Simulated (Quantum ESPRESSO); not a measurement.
How far to go with the plane-wave cutoff: LiH (I4mm, 2 atoms in the cell)

```yaml
crystal:
  lattice:
    - [0.00000, 2.05020, 2.05020]
    - [2.05020, 0.00000, 2.05020]
    - [2.05020, 2.05020, 0.00000]
  atoms:
    - { symbol: Li, position: [0.01219, 0.01219, 0.98781] }
    - { symbol: H, position: [0.50000, 0.50000, 0.50000] }
```

Method of the run: PBE, SSSP 1.1.2 efficiency (PBE) pseudopotentials (plane waves; Quantum ESPRESSO).

Base settings: ecutwfc = 55 Ry; ecutrho = 440 Ry; occupations = smearing; smearing = fd; degauss = 0.0036749 Ry; potentials = {Li: li_pbe_v1.4.uspp.F.UPF, H: H.pbe-rrkjus_psl.1.0.0.UPF}; K_POINTS = automatic 4 4 4 0 0 0; conv_thr = 1e-09 Ry; mixing_beta = 0.3.

Moved along: ecutrho.

The second cell is the first with its lattice scaled by 0.98.

The mesh stays at the base's, so the ladder's end is converged at best in this setting alone.

Only quantities that move along the ladder and can be compared are tabulated; the gap is left out on so coarse a mesh.

The count of work is k-points × plane waves × bands × iterations; it is no time. 

The starting cell has typed, rounded lattice constants, without a prior relaxation at this level. Its lattice was rescaled by up to half a per cent. One atom was moved a little off its site on purpose.

Steps (ecutwfc): 19 Ry; 22 Ry; 25 Ry; 28 Ry; 30 Ry; 33 Ry; 38 Ry; 44 Ry; 50 Ry; 55 Ry; 61 Ry; 66 Ry; 74 Ry; 82 Ry; 96 Ry; 110 Ry; 132 Ry.

Q: What is the coarsest ecutwfc that holds the pressure within 1 GPa of the last step, with all finer ones?

A: 33 Ry, at 0.13 of the last step's count of work; the step before is off by 1.7 GPa.

Q: What is the coarsest ecutwfc that holds the free energy within 2 meV/atom of the last step, with all finer ones?

A: 44 Ry, at 0.20 of the last step's count of work; the step before is off by 3.9 meV/atom.

Q: What is the coarsest ecutwfc that holds the energy of the compressed cell less the first within 0.5 meV/atom of the last step, with all finer ones?

A: 33 Ry, at 0.13 of the last step's count of work; the step before is off by 1.1 meV/atom.

```csv
ecutwfc,free energy less the last step's (meV/atom),energy of the compressed cell less the first (meV/atom),pressure (GPa),count of work / last
19 Ry,534.78,-15.24,-42.64,0.050
22 Ry,202.78,6.04,-19.65,0.062
25 Ry,77.54,-4.80,-9.30,0.086
28 Ry,31.54,-2.16,-4.91,0.090
30 Ry,19.02,-4.18,-3.66,0.11
33 Ry,9.41,-2.90,-2.69,0.13
38 Ry,3.86,-3.01,-2.20,0.16
44 Ry,1.53,-3.04,-2.05,0.20
50 Ry,0.61,-3.06,-1.98,0.24
55 Ry,0.35,-3.06,-1.94,0.27
61 Ry,0.26,-3.06,-1.92,0.32
66 Ry,0.23,-3.07,-1.93,0.36
74 Ry,0.18,-3.07,-1.93,0.43
82 Ry,0.14,-3.08,-1.93,0.49
96 Ry,0.08,-3.08,-1.93,0.62
110 Ry,0.03,-3.08,-1.93,0.85
132 Ry,0.00,-3.08,-1.93,1.0
```

The energy difference between the two cells stays within 1 meV/atom of the last step's from 33 Ry on, the total only from 50 Ry on: much of the error is common to both cells and cancels.

At the lowest cutoff the pressure lies 40.7 GPa under the last step's, the usual sign of Pulay stress in an incomplete plane-wave basis.
